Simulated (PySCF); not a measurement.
Gas-phase reaction: GeHF3 + 2 HF → GeH3F + 4 F

Energies from PySCF (xtb for GFN2), thermal terms from the rigid-rotor harmonic-oscillator model, ideal gas at 1 bar. † marks an energy on the PBE0/def2-TZVP geometry and frequencies; other levels use their own. CCSD(T) freezes the core. 6-31G* has spherical d functions here. Open shells (unrestricted): F (multiplicity 2, electronic degeneracy 6); the rest are closed-shell singlets. GFN2 has no spin-polarisation term. Spin-orbit splitting is ignored; it lowers the true energy and changes the entropy of F. B3LYP is the form with VWN-RPA correlation. Ge: all electrons, no relativistic terms. GeHF3: computed as isolated molecules; such fragments, hydroxides, amides, oligomers or adducts are transient or little studied in the gas. CCSD(T) isn't extrapolated to the basis-set limit; its ΔH°(298 K) is 1375.8 kJ in def2-SVP and 1480.8 kJ in def2-TZVPP. The harmonic model lacks anharmonicity and excited electronic states, which grow with temperature; levels with a mode under 35 cm⁻¹ are left out.

```csv
level,"ΔE electronic, kJ","ΔH°(298 K), kJ","ΔS°(298 K), J/K","ΔG°(800 K), kJ"
B3LYP/6-31G*,1407,1390,251,1187
BLYP/def2-TZVP†,1522,1503,252,1299
CCSD(T)/def2-SVP†,1395,1376,252,1172
GFN2-xTB,1317,1303,241,1109
M06-2X/def2-TZVP†,1546,1527,252,1323
PBE/def2-SVP,1540,1522,250,1320
PBE0/def2-TZVP,1479,1460,252,1257
r2SCAN/def2-TZVP†,1507,1487,252,1284
LDA/def2-TZVP†,1825,1806,252,1603
ωB97X-V/def2-TZVP†,1500,1481,252,1278
```
ΔH° is lowest at GFN2-xTB and highest at LDA/def2-TZVP†. No reference value is set beside these.
